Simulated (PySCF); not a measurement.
Gas-phase reaction: CH3CO (acetyl) + C4H8 (trans-2-butene) = C3H8O (1-propanol) + C3H3 (propargyl)

Energies from PySCF, thermal terms from the rigid-rotor harmonic-oscillator model, ideal gas at 1 bar. Table values come from the NASA 1993 polynomials. † marks an energy on the PBE0/def2-TZVP geometry and frequencies; other levels use their own. MP2 freezes the core. 6-31G* has spherical d functions here. Open shells (unrestricted): CH3CO (acetyl) (multiplicity 2), C3H3 (propargyl) (multiplicity 2); the rest are closed-shell singlets. MP2 isn't extrapolated to the basis-set limit. The table's entry may be an old estimate for CH3CO (acetyl), C4H8 (trans-2-butene), C3H8O (1-propanol), C3H3 (propargyl) (not checked at source). Warning, spin contamination: C3H3 (propargyl) (HF/6-31G*, MP2/def2-SVP†).

```tsv
level	ΔH°(298 K), kJ
table	124.4
HF/6-31G*	117.3
MP2/def2-SVP†	169.0
PBE/def2-SVP	…
PBE0/def2-QZVP†	…
PBE0/def2-SVP†	…
ωB97M-V/def2-TZVP†	124.7
```

Q: Some entries are withheld; supply them.

A: 
- PBE/def2-SVP, ΔH°(298 K), kJ: 140.4
- PBE0/def2-QZVP†, ΔH°(298 K), kJ: 123.2
- PBE0/def2-SVP†, ΔH°(298 K), kJ: 133.8
